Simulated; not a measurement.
Dissociation curve of B₂, triplet.

Methods: FCI = full CI/aug-cc-pVDZ, frozen core; UKS-PBE0 = unrestricted PBE0/aug-cc-pVDZ; UKS-PBE = unrestricted PBE/aug-cc-pVDZ; NEVPT2 = SC NEVPT2 on CASSCF(6,8)/aug-cc-pVDZ, frozen core.

Energies are in kcal/mol, each relative to the lowest point of its own curve near equilibrium.

```json
[
 {"R / Å": "1.19", "FCI": "103.7", "UKS-PBE0": "88.7", "UKS-PBE": "92.9", "NEVPT2": "103.7"},
 {"R / Å": "1.32", "FCI": "40.5", "UKS-PBE0": "30.7", "UKS-PBE": "33.9", "NEVPT2": "40.5"},
 {"R / Å": "1.37", "FCI": "26.1", "UKS-PBE0": "[?]", "UKS-PBE": "20.8", "NEVPT2": "26.1"},
 {"R / Å": "1.44", "FCI": "12.4", "UKS-PBE0": "7.0", "UKS-PBE": "[?]", "NEVPT2": "12.4"},
 {"R / Å": "1.54", "FCI": "2.4", "UKS-PBE0": "[?]", "UKS-PBE": "1.1", "NEVPT2": "2.4"},
 {"R / Å": "1.58", "FCI": "0.7", "UKS-PBE0": "0.0", "UKS-PBE": "0.1", "NEVPT2": "0.7"},
 {"R / Å": "1.61", "FCI": "0.1", "UKS-PBE0": "[?]", "UKS-PBE": "0.0", "NEVPT2": "0.1"},
 {"R / Å": "1.64", "FCI": "0.0", "UKS-PBE0": "1.1", "UKS-PBE": "[?]", "NEVPT2": "0.0"},
 {"R / Å": "1.72", "FCI": "1.5", "UKS-PBE0": "4.8", "UKS-PBE": "[?]", "NEVPT2": "1.5"},
 {"R / Å": "1.76", "FCI": "3.0", "UKS-PBE0": "7.3", "UKS-PBE": "4.8", "NEVPT2": "3.0"},
 {"R / Å": "1.85", "FCI": "7.7", "UKS-PBE0": "12.5", "UKS-PBE": "10.0", "NEVPT2": "7.7"}
]
```

Fill in the missing entries.


- 1.37, UKS-PBE0: 18.1
- 1.44, UKS-PBE: 8.9
- 1.54, UKS-PBE0: 0.4
- 1.61, UKS-PBE0: 0.3
- 1.64, UKS-PBE: 0.3
- 1.72, UKS-PBE: 2.9

The scan ran from 1.19 to 6.47 Å; beyond the distances shown full CI changes its symmetry label. Also computed but left out beside FCI, since their determinant holds another spin at the minimum (<S²> over 0.7 above the pure value): UHF, UMP2, UCCSD, UCCSD(T), UCCSDT, UCCSDT(Q), UHF/6-31G*, UHF/STO-3G. The unrestricted solution behind UKS-PBE0 changes between 1.76 and 1.85 Å, which can leave a kink. The unrestricted determinant behind UKS-PBE0 is spin-contaminated at 1.19 to 1.76 Å (<S²> up to 2.9, against 2.00 for a pure triplet). The unrestricted determinant behind UKS-PBE is spin-contaminated at 1.19 to 1.76 Å (<S²> up to 2.8, against 2.00 for a pure triplet).
